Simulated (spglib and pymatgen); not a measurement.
```cif
data_Ir4Mg4O24Sr8
_chemical_formula_sum 'Sr8 Mg4 Ir4 O24'
_space_group_name_H-M_alt 'Fm-3m'
_space_group_IT_number 225
_space_group_name_Hall '-F 4 2 3'
_cell_length_a 7.97299
_cell_length_b 7.97299
_cell_length_c 7.97299
_cell_angle_alpha 90.000
_cell_angle_beta 90.000
_cell_angle_gamma 90.000
loop_
_atom_site_label
_atom_site_type_symbol
_atom_site_symmetry_multiplicity
_atom_site_Wyckoff_symbol
_atom_site_fract_x
_atom_site_fract_y
_atom_site_fract_z
_atom_site_occupancy
Sr1 Sr 8 c 0.25000 0.25000 0.25000 1
Mg1 Mg 4 a 0.00000 0.00000 0.00000 1
Ir1 Ir 4 b 0.50000 0.50000 0.50000 1
O1 O 24 e 0.00000 0.00000 0.25617 1
```

### Question
List the strongest reflections for neutron radiation (λ = 1.5401 Å).

### Answer
Simulated powder pattern, neutron, λ = 1.5401 Å (kinematic, ideal powder, no thermal factors, coherent scattering alone; the 30 strongest lines at most, above 1 %, up to 2θ = 90°):

| 2θ (°) | d (Å) | I/Imax (%) | hkl |
|---|---|---|---|
| 19.26 | 4.603 | 6.3 | (111) |
| 22.28 | 3.986 | 15 | (200) |
| 31.71 | 2.819 | 29 | (220) |
| 37.37 | 2.404 | 2.8 | (311) |
| 39.09 | 2.302 | 41 | (222) |
| 45.45 | 1.993 | 91 | (400) |
| 51.18 | 1.783 | 13 | (420) |
| 56.48 | 1.627 | 20 | (422) |
| 60.25 | 1.534 | 3.9 | (511)+(333) |
| 66.23 | 1.409 | 100 | (440) |
| 69.69 | 1.348 | 3.9 | (531) |
| 70.83 | 1.329 | 9.9 | (442)+(600) |
| 75.30 | 1.261 | 14 | (620) |
| 79.68 | 1.202 | 40 | (622) |
| 84.00 | 1.151 | 50 | (444) |
| 87.22 | 1.116 | 3.9 | (551)+(711) |
| 88.29 | 1.106 | 6.5 | (640) |

Coordinates from mp-16307 of the Materials Project (computed, not measured). By spglib and pymatgen, symprec 0.01 Å.
